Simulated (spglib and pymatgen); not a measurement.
**V(FeSe2)2: a form to analyse**

V(FeSe2)2: monoclinic, a = 12.9208 Å, b = 3.4761 Å, c = 6.3202 Å, α = 90.00°, β = 118.69°, γ = 90.00°.

**Question.** Give the spacings of the planes (2 -2 3) and (0 3 -1) and the angle between them.

**Answer.** d(2 -2 3) = 1.157 Å, d(0 3 -1) = 1.134 Å, angle between normals 143.1°; both lie in the zone [-7 2 6].

**Question.** Compute d for (102) and (-2 -1 3) and their interplanar angle.

**Answer.** d(102) = 2.436 Å, d(-2 -1 3) = 1.782 Å, angle between normals 41.7°; both lie in the zone [2 -7 -1].

**Question.** Give the spacings of the planes (3 -1 1) and (0 3 -1) and the angle between them.

**Answer.** d(3 -1 1) = 2.080 Å, d(0 3 -1) = 1.134 Å, angle between normals 135.8°; both lie in the zone [-2 3 9].

Structure: Materials Project mp-1078113, relaxed with DFT. By spglib and pymatgen, symprec 0.01 Å.
